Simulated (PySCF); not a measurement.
Gas-phase reaction: C2F6 + 6 CH2F → 4 CH3CF3

Computed with PySCF and rigid-rotor harmonic-oscillator thermochemistry at 1 bar. † marks an energy on the PBE0/def2-TZVP geometry and frequencies; other levels use their own. 6-31G* has spherical d functions here. Open shells (unrestricted): CH2F (multiplicity 2); the rest are closed-shell singlets. B3LYP is the form with VWN-RPA correlation. CH2F: computed as isolated molecules; such fragments, hydroxides, amides, oligomers or adducts are transient or little studied in the gas.

ωB97M-V/def2-TZVP† gives ΔH°(298 K) = -1493 kJ.

Problem. What do B3LYP/def2-TZVP†, B3LYP/6-31G*, HF/def2-TZVP† give?

Solution. B3LYP/def2-TZVP†: -1374 kJ; B3LYP/6-31G*: -1466 kJ; HF/def2-TZVP†: -1131 kJ. For scale, ΔH°(298 K) is -1493 kJ at this level, -1482 kJ at ωB97X-V/def2-TZVP†, and runs from -1699 to -1131 kJ over the 19 levels computed.
